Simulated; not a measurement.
# 1T-MgBrI monolayer in a perpendicular field

Wanted: the out-of-plane response of the 1T-MgBrI monolayer. A positive field points along +c.

Method: plane-wave DFT, PBE-D3(BJ), built-in PAW.

Report form: the programs' logs are mostly left out.

**1. Set-up**

The cell holds 3 atoms: 1 I, 1 Mg and 1 Br. Cell: a = 4.040 Å, b = 4.040 Å, c = 36.010 Å, α = 90.0°, β = 90.0°, γ = 120.0°. Vacuum lies along c.

**2. Relaxing the slab**

The starting cell is a guess, so the in-plane lattice and the atoms are relaxed first, with the slab cut off from its images along the normal.

Input file input.yaml:

```yaml
crystal:
  lattice:
    - [4.04, 0.0, 0.0]
    - [-2.02, 3.4987426313, 0.0]
    - [0.0, 0.0, 36.0095589622]
  atoms:
    - { symbol: I, position: [0.6666666667, 0.3333333333, 0.4651542669] }
    - { symbol: Mg, position: [0.0, 0.0, 0.505581117] }
    - { symbol: Br, position: [0.3333333333, 0.6666666667, 0.5348457331] }
  periodic: [true, true, false]
kpoints:
  mp_grid: { grid: [12, 12, 1] }
hamiltonian:
  xc: pbe
  dispersion: d3bj
scf:
  occupations: { method: fermi_dirac, width: 0.05 }
  convergence: { dr2_threshold: 1.0e-09 }
relax:
  f_tol: 0.004
  max_steps: 90
  cell: {}
output:
  write_potential: true
  write_density: true
  volumetric_format: npy
```

Started as:

```sh
> dft run input.yaml --threads 2 --pin off --max-ram 3072MiB --backend cpu --events-out ev --progress --plain --runs-dir out
```

The job ended after 1.7 min (2 threads of Intel Xeon at 2.70GHz, shared host; peak memory 0.74 GiB).

The steps of the relaxation:

| step | energy less that of the first step (eV) | largest force component (eV/Å) | volume (Å³) |
| --- | --- | --- | --- |
| 1 | 0.0000 | 2.2429 | 508.99 |
| 2 | -0.5576 | 0.8679 | 512.24 |
| 3 | -0.6518 | 0.1565 | 504.93 |
| 4 | -0.6561 | 0.0211 | 502.55 |
| 5 | -0.6572 | 0.0154 | 499.16 |
| 6 | -0.6575 | 0.0010 | 497.26 |
| 7* | -0.6573 | 0.0009 | 497.26 |

Relaxation steps marked * repeat the geometry before them on a plane-wave basis chosen anew for their cell, so energy and pressure can jump there.

Forces are held to the 6 operations that the run works with; a distortion that breaks them can't arise in this run.

| cell as run | before | after | change |
| --- | --- | --- | --- |
| a (Å) | 4.040 | 3.993 | -1.2 % |
| b (Å) | 4.040 | 3.993 | -1.2 % |

The atoms that moved most (Å, along periodic axes as changes of fractional coordinates times the final cell, across vacuum about the mean position):

| atom | dx | dy | dz | length |
| --- | --- | --- | --- | --- |
| Br3 | 0.000 | 0.000 | 0.358 | 0.358 |
| I1 | 0.000 | 0.000 | -0.320 | 0.320 |
| Mg2 | 0.000 | 0.000 | -0.038 | 0.038 |

Final coordinates:

```xyz
3
Lattice="3.9932 0.0000 0.0000 -1.9966 3.4582 0.0000 0.0000 0.0000 36.0096" Properties=species:S:1:pos:R:3
I     1.9966    1.1527   16.4301
Mg    0.0000    0.0000   18.1673
Br    0.0000    2.3054   19.6180
```

Numbers from this step:

```
gap on the k-mesh : 3.567 eV
```

The lattice constant a goes from 4.040 to 3.993 Å.

**3. Single point, field 0**

A sawtooth potential applies the field, turning back in the middle of the vacuum. With the dipole correction the typed value is the field outside the slab. The induced dipole is small, so the SCF threshold is tight.

The cell differs from the one that the last finished run ended in (c 36.010 → 21.188 Å).

Input file input.yaml:

```yaml
crystal:
  lattice:
    - [3.9931564966, 0.0, 0.0]
    - [-1.9965782483, 3.4581749673, 0.0]
    - [0.0, 0.0, 21.1878771367]
  atoms:
    - { symbol: I, position: [0.6666666667, 0.3333333333, 0.4247712002] }
    - { symbol: Mg, position: [0.0, 0.0, 0.5067600914] }
    - { symbol: Br, position: [0.3333333333, 0.6666666667, 0.5752287998] }
kpoints:
  mp_grid: { grid: [12, 12, 1] }
  band_path:
    path: [[0, 0, 0], [0.5, 0, 0], [0.33333333, 0.33333333, 0], [0, 0, 0]]
    npoints: 16
hamiltonian:
  xc: pbe
  dispersion: d3bj
scf:
  occupations: { method: fermi_dirac, width: 0.02585 }
  convergence: { dr2_threshold: 1.0e-10 }
efield:
  axis: 3
  dipole_correction: true
  ramp_position: 0.97
  ramp_width: 0.06
  amplitude: 0
output:
  dos: { projected: true, e_range: [-6, 5] }
  write_potential: true
  write_density: true
  volumetric_format: npy
  elf: true
```

It took 20 s on 2 threads; peak memory 0.55 GiB; 38 s of CPU time.

This step gave:

| Item | Value |
| --- | --- |
| dipole along the normal | -0.004474 e·Å |
| gap along the path | 3.567 eV |
| smallest direct gap along the path | 3.567 eV |
| step between the vacuum levels | 0.05863 eV |
| ionisation energy, upper face | 6.181 eV |
| electron affinity, upper face | 2.614 eV |
| ionisation energy, lower face | 6.122 eV |
| gap, the smaller of path and mesh | 3.567 eV |

Running mean over a fixed 2.5 Å (it still follows the layers) of the planar mean; the ramp of the sawtooth is left out. Electron's electrostatic potential energy less the Fermi level against z:

z (Å), electron's electrostatic potential energy less the Fermi level (eV) and a bar from the least value:
```
      3.0       4.33 ##############################
      3.5       4.33 ##############################
      4.0       4.33 ##############################
      4.5       4.33 ##############################
      5.0       4.32 ##############################
      5.5       4.32 ##############################
      6.0       4.28 ##############################
      6.5       4.14 #############################
      7.0       3.50 ############################
      7.5       2.20 ########################
      8.0       0.85 ####################
      8.5      -0.68 ################
      9.0      -2.00 ############
      9.5      -3.41 ########
     10.0      -4.17 ######
     10.5      -4.63 #####
     11.0      -5.66 ##
     11.5      -6.37 
     12.0      -5.02 ####
     12.5      -3.09 #########
     13.0      -1.29 ##############
     13.5       1.30 #####################
     14.0       3.48 ###########################
     14.5       4.20 #############################
     15.0       4.35 ##############################
     15.5       4.38 ##############################
     16.0       4.38 ##############################
     16.5       4.38 ##############################
     17.0       4.38 ##############################
     17.5       4.38 ##############################
     18.0       4.38 ##############################
```

The density of states has structure finer than the step of the table below, so its rows give means over 0.25 eV, whole bins alone (the curve runs from -6 to 3.76 eV). Peaks (eV: height): -5.610: 5.86, -5.310: 9.87, -5.010: 6.78, -3.880: 14.3, -2.940: 20.3, 2.790: 7.17.

Density of states against energy, zero at the Fermi level of the run, which the smearing sets inside the gap; means over each step:

| energy (eV) | density of states (states/eV a cell) |
| --- | --- |
| -5.75 | 2.74 |
| -5.50 | 2.82 |
| -5.25 | 3.43 |
| -5.00 | 3.35 |
| -4.75 | 1.92 |
| -4.50 | 1.90 |
| -4.25 | 2.20 |
| -4.00 | 5.04 |
| -3.75 | 4.41 |
| -3.50 | 2.06 |
| -3.25 | 2.02 |
| -3.00 | 8.06 |
| -2.75 | 2.85 |
| -2.50 | 2.30 |
| -2.25 | 1.38 |
| -2.00 | 1.06 |
| -1.75 | 0.225 |
| -1.50 | 0 |
| -1.25 | 0 |
| -1.00 | 0 |
| -0.75 | 0 |
| -0.50 | 0 |
| -0.25 | 0 |
| 0.00 | 0 |
| 0.25 | 0 |
| 0.50 | 0 |
| 0.75 | 0 |
| 1.00 | 0 |
| 1.25 | 0 |
| 1.50 | 0 |
| 1.75 | 0.0308 |
| 2.00 | 0.591 |
| 2.25 | 1.32 |
| 2.50 | 1.79 |
| 2.75 | 3.38 |
| 3.00 | 0.882 |
| 3.25 | 0.0376 |
| 3.50 | 0.492 |

Projected DOS per atom over height of the atomic layer and energy from the Fermi level. Layers: I Mg Br from below.

Ten even steps from '_' (0.00 states/eV) to '@' (3.48 states/eV), each cell a mean:
```
______
______
..==__
__..__
______
______
______
______
______
______
______
______
..____
--____
##__..
@@__--
::__==
--__@@
____==
--__==
::..==
....--
```
Columns: height of the atomic layer (Å) from 9 to 12.2 (not evenly spaced); rows upwards: energy from the Fermi level (eV) from -5.96 to 3.76.

Electronic bands along the path, in eV, zero at the Fermi level of the run, which the smearing sets inside the gap:

| point | band 14 | band 15 | band 16 | band 17 | band 18 | band 19 | band 20 | band 21 |
| --- | --- | --- | --- | --- | --- | --- | --- | --- |
| Γ | -3.39 | -3.09 | -1.80 | -1.80 | 1.77 | 3.24 | 3.99 | 4.12 |
| halfway | -3.68 | -3.52 | -2.93 | -2.20 | 2.76 | 3.57 | 4.26 | 4.83 |
| M | -3.95 | -3.87 | -3.00 | -2.54 | 1.97 | 3.62 | 3.98 | 5.10 |
| halfway | -4.44 | -3.92 | -3.08 | -2.94 | 2.52 | 4.43 | 4.54 | 5.19 |
| K | -4.77 | -4.26 | -3.33 | -2.93 | 2.81 | 4.46 | 5.00 | 6.07 |
| halfway | -4.11 | -3.50 | -2.95 | -2.54 | 3.07 | 4.04 | 4.23 | 5.13 |
| Γ | -3.39 | -3.09 | -1.80 | -1.80 | 1.77 | 3.24 | 3.99 | 4.12 |

Electrostatic potential energy in the ca plane at fractional y = 0.000, with atoms of Mg within 0.2 Å of it. With pseudopotentials it is smooth inside the atoms' cores, unlike the true potential.

Values in eV, 6 rows by 16 columns, each cell a mean:
```
  3   3   3   3   3   2  -7 -15  -6   2   3   3   3   3   3   3
  3   3   3   3   2   0  -2  -6  -2   2   3   3   3   3   3   3
  3   3   3   3   2  -5  -2   0  -1   0   3   3   3   3   3   3
  3   3   3   3   2  -3  -1  -1  -1   1   3   3   3   3   3   3
  3   3   3   3   3   1  -3 -10  -2   2   3   3   3   3   3   3
  3   3   3   3   3   2  -9 -15  -7   2   3   3   3   3   3   3
```
Columns run along c (16.0 Å, from fractional 0.16 to 0.92 of the cell; values clipped at the 3rd and 97th percentile), rows up along a (4.0 Å). Atoms in or near the plane, at fractional coordinates: Mg at (0.51, 0.00).

Valence density in the ca plane at fractional y = 0.000, with atoms of Mg within 0.2 Å of it. It is the smooth field of the valence electrons, not physical close to the nuclei.

Ten steps, logarithmic in the rise over the least value, from '0' (0 e/Å³) to '9' (22 e/Å³), each cell a mean:
```
00000000000000000000001588400000000000000000
00000000000000000000000132100000000000000000
00000000000000000001111000011000000000000000
00000000000000000011111000111110000000000000
00000000000000000112211000111110000000000000
00000000000000000112211000111110000000000000
00000000000000000011111000011100000000000000
00000000000000000000110011000000000000000000
00000000000000000000000366200000000000000000
00000000000000000000001799500000000000000000
```
Columns run along c (16.0 Å, from fractional 0.09 to 0.84 of the cell), rows up along a (4.0 Å). Atoms in or near the plane, at fractional coordinates: Mg at (0.51, 0.00).

ELF in the ca plane at fractional y = 0.000, with atoms of Mg within 0.2 Å of it. It is the smooth field of the valence electrons, not physical close to the nuclei.

Values, 6 rows by 16 columns, each cell a mean:
```
0.00 0.00 0.00 0.00 0.00 0.01 0.07 0.17 0.20 0.22 0.10 0.03 0.00 0.00 0.00 0.00
0.00 0.00 0.00 0.00 0.01 0.12 0.46 0.62 0.27 0.21 0.54 0.28 0.04 0.00 0.00 0.00
0.00 0.00 0.00 0.00 0.02 0.31 0.71 0.72 0.41 0.38 0.76 0.56 0.12 0.01 0.00 0.00
0.00 0.00 0.00 0.00 0.02 0.27 0.68 0.72 0.40 0.37 0.73 0.51 0.10 0.00 0.00 0.00
0.00 0.00 0.00 0.00 0.00 0.07 0.31 0.49 0.19 0.16 0.39 0.17 0.02 0.00 0.00 0.00
0.00 0.00 0.00 0.00 0.00 0.01 0.03 0.10 0.23 0.26 0.05 0.01 0.00 0.00 0.00 0.00
```
Columns run along c (16.0 Å, from fractional 0.09 to 0.84 of the cell), rows up along a (4.0 Å). Atoms in or near the plane, at fractional coordinates: Mg at (0.51, 0.00).

The gap is 3.57 eV, with the valence edge 6.18 eV and the conduction edge 2.61 eV under the upper vacuum level. Spin-orbit coupling, left out in this run, matters for the bands of elements this heavy.

**4. Atoms held, field 0.1 V/Å**

input.yaml, as its differences from that of step 3:

```diff
@@ -25,5 +25,4 @@
   ramp_width: 0.06
-  amplitude: 0
+  amplitude: 0.1
 output:
-  dos: { projected: true, e_range: [-6, 5] }
   write_potential: true
@@ -31,2 +30 @@
   volumetric_format: npy
-  elf: true
```

Run time: 20 s. Hardware: 2 threads; peak memory 0.52 GiB; 38 s of CPU time.

The dipole is 0.0322 e·Å, 0.0367 e·Å from its value without field, and the gap 3.610 eV.

**5. Atoms held, field -0.1 V/Å**

input.yaml, as its differences from that of step 4:

```diff
@@ -25,3 +25,3 @@
   ramp_width: 0.06
-  amplitude: 0.1
+  amplitude: -0.1
 output:
```

Wall time 23 s (2 threads); peak memory 0.52 GiB.

The dipole is -0.0412 e·Å, -0.0367 e·Å from its value without field, and the gap 3.520 eV.

**6. Response, atoms held**

This step: plane-wave DFT, PBE-D3(BJ), built-in PAW; response to a field along the normal, atoms held.

The dipoles give the slope, and the difference of two potentials shows where the field is screened.

Numbers from this step:

```yaml
equivalent_conductor_thickness_p_eps_0ae: 4.807 Å
distance_between_the_outer_atoms: 3.188 Å
```

Table of dipole of the cell by applied field:

| applied field (V/Å) | dipole of the cell (e·Å) |
| --- | --- |
| -0.1000 | -0.0412 |
| 0.0000 | -0.00447 |
| 0.1000 | 0.0322 |

Local field over the applied field, running mean. From the potentials at -0.1 and 0.1 V/Å; running mean over 2.5 Å. Local field over applied field against z:

| z (Å) | local field over applied field |
| --- | --- |
| 4.5 | 0.999 |
| 5.0 | 0.995 |
| 5.5 | 0.986 |
| 6.0 | 0.959 |
| 6.5 | 0.895 |
| 7.0 | 0.772 |
| 7.5 | 0.609 |
| 8.0 | 0.430 |
| 8.5 | 0.268 |
| 9.0 | 0.165 |
| 9.5 | 0.154 |
| 10.0 | 0.185 |
| 10.5 | 0.208 |
| 11.0 | 0.223 |
| 11.5 | 0.231 |
| 12.0 | 0.248 |
| 12.5 | 0.323 |
| 13.0 | 0.465 |
| 13.5 | 0.631 |
| 14.0 | 0.787 |
| 14.5 | 0.904 |
| 15.0 | 0.965 |
| 15.5 | 0.988 |
| 16.0 | 0.996 |
| 16.5 | 0.999 |
| 17.0 | 1.000 |

Electrons, planar mean, per unit field. The induced electron density by z:

| z (Å) | induced electron density (e/Å³ per V/Å) |
| --- | --- |
| 4.12 | 2.0e-6 |
| 4.56 | 6.2e-6 |
| 5.00 | 1.8e-5 |
| 5.44 | 5.3e-5 |
| 5.89 | 1.5e-4 |
| 6.33 | 3.8e-4 |
| 6.77 | 9.0e-4 |
| 7.21 | 0.00195 |
| 7.65 | 0.00330 |
| 8.09 | 0.00319 |
| 8.53 | 0.00132 |
| 8.98 | 8.0e-4 |
| 9.42 | -2.2e-4 |
| 9.86 | -0.00172 |
| 10.30 | -0.00207 |
| 10.89 | 7.9e-4 |
| 11.33 | 0.00201 |
| 11.77 | 3.2e-4 |
| 12.21 | -7.3e-4 |
| 12.65 | -0.00187 |
| 13.10 | -0.00350 |
| 13.54 | -0.00269 |
| 13.98 | -0.00134 |
| 14.42 | -5.6e-4 |
| 14.86 | -2.2e-4 |
| 15.30 | -7.8e-5 |
| 15.74 | -2.7e-5 |
| 16.19 | -8.7e-6 |
| 16.63 | -2.8e-6 |
| 17.07 | -8.9e-7 |

The smaller of the gaps on the path and on the k-mesh, counted as 0 under 0.03 eV; in a wide-gap layer a fall can come from a state in the tilted vacuum. Gap against applied field:

| applied field (V/Å) | gap (eV) |
| --- | --- |
| -0.1000 | 3.52 |
| 0.0000 | 3.57 |
| 0.1000 | 3.61 |

By hand: between -0.1 and 0.1 V/Å the dipole changes by 0.07337 e·Å, a slope of 0.3669 e·Å²/V. A perfect conductor of thickness t has p = ε₀AEt, so t = 180.95 × 0.3669 / 13.809 = 4.81 Å (e/ε₀ = 180.95 V·Å, A in Å²).

The induced dipole is that of a conductor 4.81 Å thick.

**7. Outcome**

- gap without field: 3.57 eV
- ionisation energy, upper face: 6.18 eV
- electron affinity, upper face: 2.61 eV
- step between the vacuum levels: 0.0586 eV
- equivalent conductor thickness, atoms held: 4.81 Å

What this shows: The induced dipole equals that of a perfect conductor 4.81 Å thick, while the outer atoms lie 3.19 Å apart; an out-of-plane ε follows only once a thickness t is chosen, by 1 − 1/ε = 4.81 Å / t. The two faces differ: the vacuum level above lies 0.06 eV higher than the one below. The gap goes from 3.57 eV to 3.52 eV at -0.1 V/Å. Semilocal functionals give gaps that are too small, and excitons are not included. Spin-orbit coupling is left out, which matters for the bands of elements this heavy.

[Logs are printed without paths, hosts, clocks, repeated set-up lines and the standing remarks that a program may print on its own settings, such as how far it seeks lower states.]

[Hosts, paths, dates, database ids (printed as entryN), source tags and the programs' standing remarks are cut or masked in the printed files.]

[Maps of the electrostatic potential energy from the program leave out the sawtooth potential of an applied field or a dipole correction, so their vacuum need not be flat; planar profiles and work functions include it.]

[The density of states shown here was stored with 400 of the rows of the run's finer table, so its peaks can read low, often by over a quarter, or be missed, and its means over a window can be off by a tenth or more.]
